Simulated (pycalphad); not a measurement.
CALPHAD calculation (pycalphad, COST 507 light-alloy database (1999)), 1 atm. These are 1990s assessments: newer ones move some temperatures and phases. Amounts are mole fractions of atoms.

**Question.** Give the equilibrium state of Al-0.22Zn-5.4Sn (at.%) at 407 °C.

**Answer.** 
```
T = 680.00 K, P = 101325 Pa, N = 1 mol of atoms
G = -24978 J/mol, H = 10890 J/mol, S = 52.75 J/(mol K)  (SER reference)
chemical potentials (J/mol): Al -23875, Zn -56189, Sn -42989
phase             fraction      x(Al)      x(Zn)      x(Sn)
FCC_A1              0.9386     0.9975     0.0020   0.000556
LIQUID              0.0614     0.1236     0.0060     0.8705
```

**Question.** Give the equilibrium state of Al-0.22Zn-5.4Sn (at.%) at 187 °C.

**Answer.** FCC_A1, fraction 0.946, with 0.23 Zn, <0.01 Sn at.%; BCT_A5, fraction 0.054, with 0.03 Zn, 99.39 Sn at.%.

FCC_A1 is fcc; BCT_A5 is bct (Sn).
